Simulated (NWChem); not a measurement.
C$_{2}$H$_{3}$ClF$_{2}$Si; SMILES C=C(Cl)[SiH](F)F

```xyz
9

C     -1.7909    -0.7590    -0.5218
C     -0.5349    -0.6541    -0.0814
Cl     0.4813    -2.0524     0.1380
Si     0.2777     0.9555     0.3685
F     -0.8365     2.1120     0.1972
F      1.4690     1.2855    -0.6650
H     -2.3938     0.1459    -0.6399
H     -2.2442    -1.7226    -0.7730
H      0.8298     0.9907     1.7371
```
Atoms are numbered in this order, from 1.

Program: NWChem. Medium grid unless said otherwise, to which SCAN and Minnesota functionals are sensitive. Coordinates come from a PBE0/def2-SVP optimisation. Hybrids' shares of exact exchange are those that their runs print; pure functionals count as 0. The functionals differ in more than this share.

```csv
row,share of exact exchange,orbital gap (eV)
PBE/def2-SVP,0.00,4.67
r2SCAN/def2-SVP,0.00,5.08
B3LYP/def2-SVP,0.20,6.38
B97-2/def2-SVP,0.21,6.54
PW6B95/def2-SVP,0.28,withheld
```

Q: Fit a straight line of the last column on the one before it, predict the withheld value, and compare with the run.

A: 
1. Means of the 4 shown rows: x = 0.103, y = 5.667. Slope Σ(x − x̄)(y − ȳ)/Σ(x − x̄)² = 0.3257/0.04208 = 7.742; intercept 4.874.
2. The shown rows scatter about the line by 0.148 (root mean square); the largest residual is +0.21, at r2SCAN/def2-SVP.
3. At x = 0.28 (PW6B95/def2-SVP; beyond the shown range) the line gives 7.04.
4. The run gives 6.98, -0.06 from the line, 0.4 times the scatter.
